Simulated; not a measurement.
Input and output of a self-consistent single point for PdIn (P4mm, 2 atoms in the cell) (unnamed code).

Level of theory: PBE, PAW files (plane waves; the unnamed code).

The change in words: lattice scaled by 0.98; basis.ecutwfc: 420 eV → 460 eV. Reference geometry:
```
PdIn
1.0
    3.25975     0.00000     0.00000
    0.00000     3.25975     0.00000
    0.00000     0.00000     3.25975
In Pd
1 1
Cartesian
  1.62987   1.62987   1.67988
  0.00000   0.00000   0.00000
```

Reference input (self-consistent single point, DFT, PBE, plane waves, PAW files): basis.ecutwfc = 420 eV; kpoints.mp_grid.grid = 10 10 10; hamiltonian.xc = pbe; hamiltonian.pseudopotentials = {kind: paw} (the program's default PAW files); scf.occupations.method = gaussian; scf.occupations.width = 0.1 eV. This run's input differs from it in these lines:

Input for the unnamed code:
```diff
@@ -3,5 +3,5 @@
   lattice:
-    - [3.259750, 0.000000, 0.000000]
-    - [0.000000, 3.259750, 0.000000]
-    - [0.000000, 0.000000, 3.259750]
+    - [3.194555, 0.000000, 0.000000]
+    - [0.000000, 3.194555, 0.000000]
+    - [0.000000, 0.000000, 3.194555]
   atoms:
@@ -10,3 +10,3 @@
 basis:
-  ecutwfc: 420.0 eV
+  ecutwfc: 460.0 eV
 kpoints:
```

Output (repeated stretches shortened):

```
SCF iter   1: F=—  HF=-12574.773700 eV  |F-HF|=—  |Δ(HF+E_count)|=         —  Δρ=1.92e-1  dr2=1.64e1  ethr=3.10e-3  ⟨swp⟩=5.5  Hψ=11722  notcnv=0
all-band conjugate gradients solve this SCF's bands
preconditioner: auto → none
SCF iter   2: F=—  HF=-12573.055350 eV  |F-HF|=—  |Δ(HF+E_count)|=    1.72e0  Δρ=1.20e-1  dr2=7.06e0  ethr=3.10e-3  ⟨swp⟩=2.0  Hψ=4562  notcnv=0  defer=28
   [... lines left out ...]
SCF iter   6: F=—  HF=-12571.640266 eV  |F-HF|=—  |Δ(HF+E_count)|=   2.40e-4  Δρ=1.71e-4  dr2=1.53e-5  ethr=2.15e-6  ⟨swp⟩=2.0  Hψ=3376  notcnv=0  defer=39
SCF iter   7: F=—  HF=-12571.640262 eV  |F-HF|=—  |Δ(HF+E_count)|=   4.61e-6  Δρ=4.44e-5  dr2=9.93e-7  ethr=4.92e-8  ⟨swp⟩=2.0  Hψ=3229  notcnv=0  defer=39
SCF iter   8: F=—  HF=-12571.640262 eV  |F-HF|=—  |Δ(HF+E_count)|=   1.74e-7  Δρ=1.69e-5  dr2=1.53e-7  ethr=3.23e-10  ⟨swp⟩=6.4  Hψ=11083  notcnv=0
SCF iter   9: F=-12571.640262 eV  HF=-12571.640262 eV  |F-HF|=9.51e-9  |Δ(HF+E_count)|=   3.37e-8  Δρ=4.43e-6  dr2=1.09e-8  ethr=3.23e-10  ⟨swp⟩=4.0  Hψ=7620  notcnv=0
SCF 1 converged in 9 iterations: F = -12571.640262 eV  dr2 = 1.09e-8
Free energy (F): -12571.640262 eV
Internal energy: -12571.634526 eV  (E = F + TS)
E sigma→0 (E₀):  -12571.637394 eV
Entropy (-TS):   -0.005735 eV (-2.868 meV/atom)
Fermi energy:    18.529430 eV
--- Forces (eV/Å), atoms counted from 1 ---
  atom   1  In     0.00000000     0.00000000    -0.29841035
  atom   2  Pd     0.00000000     0.00000000     0.29840318
--- Stress (GPa, compression-positive) ---
       15.609625       0.000000       0.000000
        0.000000      15.609625       0.000000
        0.000000       0.000000      15.440470
  P = ⅓ Tr σ = 15.5532 GPa (155.532 kbar)
  The stress holds the Pulay correction. Without it, at fixed plane waves, as pw.x and ABINIT print it: P = 15.4981 GPa
```

The run converged in 9 iterations. Against the reference run the free energy rises by 64.2 meV/atom, the pressure goes from 5.51 to 15.55 GPa and the largest force goes from 0.221 to 0.298 eV/Å.

The starting cell has typed, rounded lattice constants, without a prior relaxation at this level. Its lattice was rescaled by up to half a per cent. One atom was moved a little off its site on purpose. For this run, on top of that: lattice scaled by 0.98. Spin polarisation is off. The unnamed code's pressure includes its estimate of the finite-basis (Pulay) stress.
